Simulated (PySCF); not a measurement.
Gas-phase reaction: 2 GaCl₂ + 3 Br₂ = 2 GaBr₃ + 4 Cl

Energies from PySCF, thermal terms from the rigid-rotor harmonic-oscillator model, ideal gas at 1 bar. † marks an energy on the PBE0/def2-TZVP geometry and frequencies; other levels use their own. CCSD(T) freezes the core. Open shells (unrestricted): GaCl₂ (multiplicity 2), Cl (multiplicity 2); the rest are closed-shell singlets. Spin-orbit splitting is ignored; it lowers the true energy and changes the entropy of Cl. B3LYP is the form with VWN-RPA correlation. Br, Ga: all electrons, no relativistic terms. GaCl₂: computed as isolated molecules; such fragments, hydroxides, amides, oligomers or adducts are transient or little studied in the gas. CCSD(T) isn't extrapolated to the basis-set limit.

PBE0/def2-TZVP gives ΔH°(298 K) = 106 kJ.

**Question.** What do B3LYP/def2-TZVP†, PBE0/def2-SVP†, CCSD(T)/def2-SVP† give?

**Answer.** B3LYP/def2-TZVP†: 108 kJ; PBE0/def2-SVP†: 74 kJ; CCSD(T)/def2-SVP†: -65 kJ. For scale, ΔH°(298 K) is 106 kJ at this level, 100 kJ at ωB97M-V/def2-TZVP†, and runs from -243 to 344 kJ over the 20 levels computed († marks an energy on the PBE0/def2-TZVP geometry).
